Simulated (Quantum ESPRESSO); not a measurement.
# BaHfO3(001), BaO on both faces: a series in the number of cells, part 9 of 16

Aim: how the results for BaHfO3(001), BaO on both faces change with the number of cells.

Quantum ESPRESSO 7.5; plane-wave DFT, PBE, GBRV ultrasoft pseudopotentials.

So far. Step 11 (Electrostatic potential, 1 cells): The slope in the vacuum is 0.100 eV/Å for an applied 0.10 V/Å, as it should be. Step 13 (Relaxation with pw.x, 2 cells): The relaxation lowers the energy by 12 meV an atom.

### 17. Relaxing the ions, 3 cells

System of this step: BaHfO3(001), BaO on both faces, 3 cells. The cell holds 17 atoms: 4 Ba, 10 O and 3 Hf. Its edges and angles: a = 4.204 Å, b = 4.204 Å, c = 28.627 Å, α = 90.0°, β = 90.0°, γ = 90.0°. It derives from BaHfO3. Vacuum lies along c.

Input file m2.relax.in:

```
&control
  prefix = 'm2.relax'
  outdir = './out'
  pseudo_dir = './pseudo'
  nstep = 90
  forc_conv_thr = 6e-05
  calculation = 'relax'
  etot_conv_thr = 1e-07
/
&system
  ibrav = 0
  nat = 17
  ntyp = 3
  ecutwfc = 40
  ecutrho = 200
  occupations = 'fixed'
/
&electrons
  conv_thr = 1e-10
  mixing_beta = 0.4
  electron_maxstep = 120
/
&ions
/
ATOMIC_SPECIES
  Ba  137.3270  ba_pbe_v1.uspp.F.UPF
  O   15.9990  o_pbe_v1.2.uspp.F.UPF
  Hf  178.4900  hf_pbe_v1.uspp.F.UPF
CELL_PARAMETERS angstrom
  4.20402568300000 0.00000000000000 0.00000000000000
  0.00000000000000 4.20402568300000 0.00000000000000
  0.00000000000000 0.00000000000000 28.62741298423810
ATOMIC_POSITIONS crystal
  Ba  0.000000000000 0.000000000000 0.279720279720
  O   0.500000000000 0.500000000000 0.279720279720
  Hf  0.500000000000 0.500000000000 0.353146853147
  O   0.500000000000 0.000000000000 0.353146853147
  O   0.000000000000 0.500000000000 0.353146853147
  Ba  0.000000000000 0.000000000000 0.426573426573
  O   0.500000000000 0.500000000000 0.426573426573
  Hf  0.500000000000 0.500000000000 0.500000000000
  O   0.500000000000 0.000000000000 0.500000000000
  O   0.000000000000 0.500000000000 0.500000000000
  Ba  0.000000000000 0.000000000000 0.573426573427
  O   0.500000000000 0.500000000000 0.573426573427
  Hf  0.500000000000 0.500000000000 0.646853146853
  O   0.500000000000 0.000000000000 0.646853146853
  O   0.000000000000 0.500000000000 0.646853146853
  Ba  0.000000000000 0.000000000000 0.720279720280
  O   0.500000000000 0.500000000000 0.720279720280
K_POINTS automatic
  4 4 1 0 0 0
```

The run is started by

```bash
OMP_NUM_THREADS=1 mpirun -n 8 pw.x -nk 1 -in m2.relax.in > m2.relax.out
```

Output:

```text
[banner, memory and clock lines left out]
Program PWSCF v.7.5 starts
[...]
Message from routine setup:
[...]
number of electrons       =       136.00
     number of Kohn-Sham states=           68
     kinetic-energy cutoff     =      40.0000  Ry
     charge density cutoff     =     200.0000  Ry
[...]
number of k points=     6
[...]
Dense  grid:   162935 G-vectors     FFT dimensions: (  36,  36, 243)
[...]
negative rho (up, down):  7.373E-01 0.000E+00
     Starting wfcs are  131 randomized atomic wfcs
[...]
negative rho (up, down):  6.888E-01 0.000E+00
[...]
estimated scf accuracy    <     149.04823869 Ry
[...]
negative rho (up, down):  6.544E-01 0.000E+00
[...]
estimated scf accuracy    <    7853.33141777 Ry
[...]
negative rho (up, down):  6.441E-01 0.000E+00
[...]
estimated scf accuracy    <     839.59290409 Ry
[...]
negative rho (up, down):  6.511E-01 0.000E+00
[...]
estimated scf accuracy    <      15.00929791 Ry
[...]
negative rho (up, down):  6.679E-01 0.000E+00
[...]
estimated scf accuracy    <       7.25535958 Ry
[...]
negative rho (up, down):  6.837E-01 0.000E+00
[...]
estimated scf accuracy    <       2.25667890 Ry
[...]
negative rho (up, down):  6.935E-01 0.000E+00
[...]
estimated scf accuracy    <       1.10646077 Ry
[...]
negative rho (up, down):  6.997E-01 0.000E+00
[...]
estimated scf accuracy    <       0.69498462 Ry
[...]
negative rho (up, down):  6.994E-01 0.000E+00
[...]
estimated scf accuracy    <       0.34353089 Ry
[...]
negative rho (up, down):  7.009E-01 0.000E+00
[...]
estimated scf accuracy    <       0.29795263 Ry
[...]
negative rho (up, down):  7.021E-01 0.000E+00
[...]
estimated scf accuracy    <       0.12677298 Ry
[...]
negative rho (up, down):  7.011E-01 0.000E+00
[...]
estimated scf accuracy    <       0.10456862 Ry
[...]
negative rho (up, down):  7.011E-01 0.000E+00
[...]
estimated scf accuracy    <       0.05257804 Ry
[...]
negative rho (up, down):  7.002E-01 0.000E+00
[...]
estimated scf accuracy    <       0.01637774 Ry
[...]
negative rho (up, down):  7.009E-01 0.000E+00
[...]
estimated scf accuracy    <       0.00944291 Ry
[...]
negative rho (up, down):  7.022E-01 0.000E+00
[...]
estimated scf accuracy    <       0.00636064 Ry
[...]
negative rho (up, down):  6.998E-01 0.000E+00
[...]
estimated scf accuracy    <       0.00215409 Ry
[...]
negative rho (up, down):  6.996E-01 0.000E+00
[...]
estimated scf accuracy    <       0.00012118 Ry
[...]
negative rho (up, down):  6.993E-01 0.000E+00
[...]
estimated scf accuracy    <       0.00006202 Ry
[...]
negative rho (up, down):  6.992E-01 0.000E+00
[...]
estimated scf accuracy    <       0.00000547 Ry
[...]
negative rho (up, down):  6.992E-01 0.000E+00
[...]
estimated scf accuracy    <       0.00000256 Ry
[...]
negative rho (up, down):  6.992E-01 0.000E+00
[...]
estimated scf accuracy    <       0.00000101 Ry
[...]
negative rho (up, down):  6.992E-01 0.000E+00
[...]
estimated scf accuracy    <       0.00000005 Ry
[...]
negative rho (up, down):  6.992E-01 0.000E+00
[...]
estimated scf accuracy    <       0.00000002 Ry
[...]
negative rho (up, down):  6.992E-01 0.000E+00
[...]
estimated scf accuracy    <          2.8E-09 Ry
[...]
negative rho (up, down):  6.992E-01 0.000E+00
[...]
estimated scf accuracy    <          3.8E-10 Ry
[...]
negative rho (up, down):  6.992E-01 0.000E+00
[...]
estimated scf accuracy    <          1.0E-10 Ry
[...]
negative rho (up, down):  6.992E-01 0.000E+00
[...]
highest occupied level (ev):     3.4955
!    total energy              =   -1083.54183417 Ry
     estimated scf accuracy    <          8.2E-12 Ry
[...]
one-electron contribution =   -8615.55350487 Ry
     hartree contribution      =    4356.56717000 Ry
     xc contribution           =    -412.00874452 Ry
     ewald contribution        =    3587.45324521 Ry
     convergence has been achieved in  28 iterations
     negative rho (up, down):  6.992E-01 0.000E+00
[...]
Total force =     0.067164     Total SCF correction =     0.000008
[...]
negative rho (up, down):  6.955E-01 0.000E+00
[...]
negative rho (up, down):  6.954E-01 0.000E+00
[...]
estimated scf accuracy    <       0.00217601 Ry
[...]
negative rho (up, down):  6.954E-01 0.000E+00
[...]
estimated scf accuracy    <       0.00140546 Ry
[...]
negative rho (up, down):  6.954E-01 0.000E+00
[...]
estimated scf accuracy    <       0.00004344 Ry
[...]
negative rho (up, down):  6.954E-01 0.000E+00
[...]
estimated scf accuracy    <       0.00003102 Ry
[...]
negative rho (up, down):  6.954E-01 0.000E+00
[...]
estimated scf accuracy    <       0.00000283 Ry
[...]
negative rho (up, down):  6.954E-01 0.000E+00
[...]
estimated scf accuracy    <       0.00000342 Ry
[...]
negative rho (up, down):  6.953E-01 0.000E+00
[...]
estimated scf accuracy    <       0.00000002 Ry
[...]
negative rho (up, down):  6.953E-01 0.000E+00
[...]
estimated scf accuracy    <       0.00000014 Ry
[...]
negative rho (up, down):  6.953E-01 0.000E+00
[...]
estimated scf accuracy    <          4.4E-10 Ry
[...]
negative rho (up, down):  6.953E-01 0.000E+00
[...]
highest occupied level (ev):     3.5269
!    total energy              =   -1083.54551118 Ry
     estimated scf accuracy    <          7.2E-11 Ry
[...]
one-electron contribution =   -8616.38838727 Ry
     hartree contribution      =    4357.11236711 Ry
     xc contribution           =    -412.02159020 Ry
     ewald contribution        =    3587.75209918 Ry
     convergence has been achieved in  10 iterations
     negative rho (up, down):  6.953E-01 0.000E+00
[...]
Total force =     0.047679     Total SCF correction =     0.000032
[...]
negative rho (up, down):  6.940E-01 0.000E+00
[...]
negative rho (up, down):  6.939E-01 0.000E+00
[...]
estimated scf accuracy    <       0.00245378 Ry
[...]
negative rho (up, down):  6.939E-01 0.000E+00
[...]
estimated scf accuracy    <       0.00156435 Ry
[...]
negative rho (up, down):  6.939E-01 0.000E+00
[...]
estimated scf accuracy    <       0.00003760 Ry
[...]
negative rho (up, down):  6.939E-01 0.000E+00
[...]
estimated scf accuracy    <       0.00002432 Ry
[...]
negative rho (up, down):  6.939E-01 0.000E+00
[...]
estimated scf accuracy    <       0.00000185 Ry
[...]
negative rho (up, down):  6.984E-01 0.000E+00
[...]
estimated scf accuracy    <       0.00953764 Ry
[...]
negative rho (up, down):  6.982E-01 0.000E+00
[...]
estimated scf accuracy    <       0.00640214 Ry
[...]
negative rho (up, down):  6.980E-01 0.000E+00
[...]
estimated scf accuracy    <       0.00014641 Ry
[...]
negative rho (up, down):  6.979E-01 0.000E+00
[...]
estimated scf accuracy    <       0.00006668 Ry
[...]
negative rho (up, down):  6.978E-01 0.000E+00
[...]
estimated scf accuracy    <       0.00000597 Ry
[...]
negative rho (up, down):  6.978E-01 0.000E+00
[...]
estimated scf accuracy    <       0.00000297 Ry
[...]
negative rho (up, down):  6.978E-01 0.000E+00
[...]
estimated scf accuracy    <       0.00000011 Ry
[...]
negative rho (up, down):  6.978E-01 0.000E+00
[...]
estimated scf accuracy    <       0.00000014 Ry
[...]
negative rho (up, down):  6.978E-01 0.000E+00
[...]
estimated scf accuracy    <          3.3E-09 Ry
[...]
negative rho (up, down):  6.978E-01 0.000E+00
[...]
estimated scf accuracy    <          1.5E-09 Ry
[...]
negative rho (up, down):  6.978E-01 0.000E+00
[...]
estimated scf accuracy    <          1.6E-10 Ry
[...]
negative rho (up, down):  6.978E-01 0.000E+00
[...]
highest occupied level (ev):     3.2505
!    total energy              =   -1083.55287533 Ry
     estimated scf accuracy    <          2.2E-11 Ry
[...]
one-electron contribution =   -8645.19655439 Ry
     hartree contribution      =    4370.53969355 Ry
     xc contribution           =    -412.09654038 Ry
     ewald contribution        =    3603.20052589 Ry
     convergence has been achieved in  12 iterations
     negative rho (up, down):  6.978E-01 0.000E+00
[...]
Total force =     0.015120     Total SCF correction =     0.000019
[...]
negative rho (up, down):  6.970E-01 0.000E+00
[...]
negative rho (up, down):  6.969E-01 0.000E+00
[...]
estimated scf accuracy    <       0.00001902 Ry
[...]
negative rho (up, down):  6.969E-01 0.000E+00
[...]
estimated scf accuracy    <       0.00000346 Ry
[...]
negative rho (up, down):  6.969E-01 0.000E+00
[...]
estimated scf accuracy    <       0.00000082 Ry
[...]
negative rho (up, down):  6.969E-01 0.000E+00
[...]
estimated scf accuracy    <       0.00000017 Ry
[...]
negative rho (up, down):  6.969E-01 0.000E+00
[...]
estimated scf accuracy    <       0.00000002 Ry
[...]
negative rho (up, down):  6.969E-01 0.000E+00
[...]
estimated scf accuracy    <          2.0E-09 Ry
[...]
negative rho (up, down):  6.969E-01 0.000E+00
[...]
estimated scf accuracy    <          2.6E-10 Ry
[...]
negative rho (up, down):  6.969E-01 0.000E+00
[...]
highest occupied level (ev):     3.2288
!    total energy              =   -1083.55301887 Ry
     estimated scf accuracy    <          2.3E-11 Ry
[...]
one-electron contribution =   -8647.93464087 Ry
     hartree contribution      =    4371.83032547 Ry
     xc contribution           =    -412.09986041 Ry
     ewald contribution        =    3604.65115694 Ry
     convergence has been achieved in   8 iterations
     negative rho (up, down):  6.969E-01 0.000E+00
[...]
Total force =     0.009530     Total SCF correction =     0.000007
[...]
negative rho (up, down):  6.966E-01 0.000E+00
[...]
negative rho (up, down):  6.966E-01 0.000E+00
[...]
estimated scf accuracy    <       0.00003582 Ry
[...]
negative rho (up, down):  6.966E-01 0.000E+00
[...]
estimated scf accuracy    <       0.00001837 Ry
[...]
negative rho (up, down):  6.966E-01 0.000E+00
[...]
estimated scf accuracy    <       0.00000124 Ry
[...]
negative rho (up, down):  6.966E-01 0.000E+00
[...]
estimated scf accuracy    <       0.00000039 Ry
[...]
negative rho (up, down):  6.965E-01 0.000E+00
[...]
estimated scf accuracy    <       0.00000003 Ry
[...]
negative rho (up, down):  6.965E-01 0.000E+00
[...]
estimated scf accuracy    <       0.00000001 Ry
[...]
negative rho (up, down):  6.965E-01 0.000E+00
[...]
estimated scf accuracy    <          7.9E-10 Ry
[...]
negative rho (up, down):  6.965E-01 0.000E+00
[...]
estimated scf accuracy    <          9.4E-10 Ry
[...]
negative rho (up, down):  6.965E-01 0.000E+00
[...]
highest occupied level (ev):     3.2211
!    total energy              =   -1083.55311245 Ry
     estimated scf accuracy    <          1.7E-11 Ry
[...]
one-electron contribution =   -8650.66446722 Ry
     hartree contribution      =    4373.15618529 Ry
     xc contribution           =    -412.10364289 Ry
     ewald contribution        =    3606.05881237 Ry
     convergence has been achieved in   9 iterations
     negative rho (up, down):  6.965E-01 0.000E+00
[...]
Total force =     0.005434     Total SCF correction =     0.000007
[...]
negative rho (up, down):  6.966E-01 0.000E+00
[...]
negative rho (up, down):  6.966E-01 0.000E+00
[...]
estimated scf accuracy    <       0.00006115 Ry
[...]
negative rho (up, down):  6.965E-01 0.000E+00
[...]
estimated scf accuracy    <       0.00002512 Ry
[...]
negative rho (up, down):  6.965E-01 0.000E+00
[...]
estimated scf accuracy    <       0.00000216 Ry
[...]
negative rho (up, down):  6.965E-01 0.000E+00
[...]
estimated scf accuracy    <       0.00000055 Ry
[...]
negative rho (up, down):  6.965E-01 0.000E+00
[...]
estimated scf accuracy    <       0.00000005 Ry
[...]
highest occupied level (ev):     3.2276
!    total energy              =   -1083.55318579 Ry
     estimated scf accuracy    <          4.9E-12 Ry
[...]
one-electron contribution =   -8660.60182215 Ry
     hartree contribution      =    4378.16480829 Ry
     xc contribution           =    -412.11730550 Ry
     ewald contribution        =    3611.00113357 Ry
     convergence has been achieved in   8 iterations
     negative rho (up, down):  6.964E-01 0.000E+00
[...]
Total force =     0.001720     Total SCF correction =     0.000003
[...]
negative rho (up, down):  6.964E-01 0.000E+00
[...]
negative rho (up, down):  6.964E-01 0.000E+00
[...]
estimated scf accuracy    <       0.00001759 Ry
[...]
negative rho (up, down):  6.964E-01 0.000E+00
[...]
estimated scf accuracy    <       0.00001080 Ry
[...]
negative rho (up, down):  6.964E-01 0.000E+00
[...]
estimated scf accuracy    <       0.00000027 Ry
[...]
negative rho (up, down):  6.964E-01 0.000E+00
[...]
estimated scf accuracy    <       0.00000014 Ry
[...]
negative rho (up, down):  6.964E-01 0.000E+00
[...]
estimated scf accuracy    <       0.00000002 Ry
[...]
negative rho (up, down):  6.964E-01 0.000E+00
[...]
estimated scf accuracy    <          6.0E-09 Ry
[...]
negative rho (up, down):  6.964E-01 0.000E+00
[...]
estimated scf accuracy    <          2.4E-10 Ry
[...]
negative rho (up, down):  6.964E-01 0.000E+00
[...]
estimated scf accuracy    <          9.7E-11 Ry
[...]
negative rho (up, down):  6.964E-01 0.000E+00
[...]
highest occupied level (ev):     3.2281
!    total energy              =   -1083.55318995 Ry
     estimated scf accuracy    <          8.5E-12 Ry
[...]
one-electron contribution =   -8663.45619747 Ry
     hartree contribution      =    4379.59750948 Ry
     xc contribution           =    -412.11884509 Ry
     ewald contribution        =    3612.42434312 Ry
     convergence has been achieved in   9 iterations
     negative rho (up, down):  6.964E-01 0.000E+00
[...]
Total force =     0.002132     Total SCF correction =     0.000014
[...]
negative rho (up, down):  6.963E-01 0.000E+00
[...]
negative rho (up, down):  6.963E-01 0.000E+00
[...]
estimated scf accuracy    <       0.00004130 Ry
[...]
negative rho (up, down):  6.963E-01 0.000E+00
[...]
estimated scf accuracy    <       0.00002604 Ry
[...]
negative rho (up, down):  6.963E-01 0.000E+00
[...]
```

It took 9.4 min on 8 MPI ranks of Arm Neoverse V2, shared host; peak memory 1.9 GiB.

Relaxation path:

```
step  energy less that of the first step (eV)  largest force (eV/Å)
   1                                   0.0000                0.9117
   2                                  -0.0500                0.7181
   3                                  -0.0883                0.5940
   4                                  -0.1268                0.3818
   5                                  -0.1502                0.2120
   6                                  -0.1522                0.1182
   7                                  -0.1534                0.0757
   8                                  -0.1542                0.0477
   9                                  -0.1543                0.0234
  10                                  -0.1544                0.0140
  11                                  -0.1544                0.0126
  12                                  -0.1544                0.0225
  13                                  -0.1545                0.0293
  14                                  -0.1546                0.0317
  15                                  -0.1547                0.0260
  16                                  -0.1547                0.0122
  17                                  -0.1547                0.0066
  18                                  -0.1547                0.0030
  19                                  -0.1547                0.0024
  20                                  -0.1547                0.0015
```

The atoms that moved most (Å):

```
atom     dx     dy      dz  length
 Ba1  0.000  0.000   0.127   0.127
Ba16  0.000  0.000  -0.127   0.127
Hf13  0.000  0.000   0.051   0.051
 Hf3  0.000  0.000  -0.051   0.051
 O14  0.000  0.000   0.024   0.024
 O15  0.000  0.000   0.024   0.024
  O4  0.000  0.000  -0.024   0.024
  O5  0.000  0.000  -0.024   0.024
```

The relaxation lowers the energy by 9 meV an atom.

Read from the output:

| Item | Value |
| --- | --- |
| free energy | -14742.4924 eV |
| valence top, on the run's zero | 3.222 eV |

[end of part 9 of 16]

[Logs are printed without paths, hosts, clocks, repeated set-up lines and the standing remarks that a program may print on its own settings, such as how far it seeks lower states.]

[Hosts, paths, dates, database ids (printed as entryN), source tags and the programs' standing remarks are cut or masked in the printed files.]

[Maps of the electrostatic potential energy from the unnamed code leave out the sawtooth potential of an applied field or a dipole correction, so their vacuum need not be flat; planar profiles and work functions include it.]
